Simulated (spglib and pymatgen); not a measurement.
ErZn$_{12}$ structure problem

Space group I4/mmm (No. 139); a = b = 8.760 Å, c = 5.080 Å, α = β = γ = 90.00°

```
atom  site  symmetry       x       y       z
----  ----  --------  ------  ------  ------
Er      2a     4/mmm  0.0000  0.0000  0.0000
Zn      8j      m2m.  0.0000  0.2158  0.5000
Zn      8f     ..2/m  0.2500  0.2500  0.2500
Zn      8i      m2m.  0.0000  0.3536  0.0000
```

### Question
List the strongest reflections for Cu Kα radiation (λ = 1.54184 Å).

### Answer
Simulated powder pattern, Cu Kα, λ = 1.54184 Å (kinematic, ideal powder, no thermal factors, no anomalous dispersion; the 30 strongest lines at most, above 1 %, up to 2θ = 90°):

```csv
2θ (°),I/Imax (%),hkl
28.78,23,(211)
32.32,11,(310)
35.34,17,(002)
35.46,50,(301)
41.08,72,(202)
41.19,100,(321)
41.22,55,(400)
43.85,6.3,(330)
46.23,31,(222)
46.32,8.0,(411)
46.35,15,(420)
48.64,7.0,(312)
53.32,6.6,(510)
55.48,5.8,(431)+(501)
57.52,5.6,(332)
59.60,9.6,(422)
59.71,5.6,(440)
61.75,8.2,(530)
63.51,8.8,(303)
65.60,7.0,(512)
67.42,22,(323)
67.64,5.9,(620)
73.19,9.7,(532)
74.76,9.0,(004)
75.04,22,(602)
75.11,19,(631)
87.63,5.8,(552)+(712)
89.13,11,(404)
89.41,11,(642)
89.50,6.7,(800)
```

Coordinates from mp-30614 of the Materials Project (computed, not measured). Worked out with spglib and pymatgen to 0.01 Å.
